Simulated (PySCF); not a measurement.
Gas-phase reaction: 3 SiH₄ + C₄H₆ (butadiene) + 2 CH₃ → 3 ethylsilane

Method: PySCF energies (xtb for GFN2) plus ideal-gas RRHO corrections (1 bar). † marks an energy on the PBE0/def2-TZVP geometry and frequencies; other levels use their own. MP2 and CCSD(T) freeze the core. 6-31G* has spherical d functions here. Open shells (unrestricted): CH₃ (multiplicity 2); the rest are closed-shell singlets. GFN2 has no spin-polarisation term. B3LYP is the form with VWN-RPA correlation. MP2 isn't extrapolated to the basis-set limit. CCSD(T) isn't extrapolated to the basis-set limit.

| level | ΔH°(298 K), kJ |
|---|---|
| B3LYP/6-31G* | -571 |
| BLYP/def2-TZVP† | [?] |
| CCSD(T)/def2-SVP† | -575 |
| CCSD(T)/def2-TZVPP† | -589 |
| GFN2-xTB | -644 |
| HF/6-31G* | [?] |
| HF/def2-TZVP† | -410 |
| M06-2X/def2-TZVP† | [?] |
| MP2/def2-SVP† | -616 |
| PBE0/def2-SVP† | [?] |
| PBE0/def2-TZVP | -612 |

Problem. Some entries are withheld; supply them.

Solution. 
- BLYP/def2-TZVP†, ΔH°(298 K), kJ: -496
- HF/6-31G*, ΔH°(298 K), kJ: -443
- M06-2X/def2-TZVP†, ΔH°(298 K), kJ: -618
- PBE0/def2-SVP†, ΔH°(298 K), kJ: -635
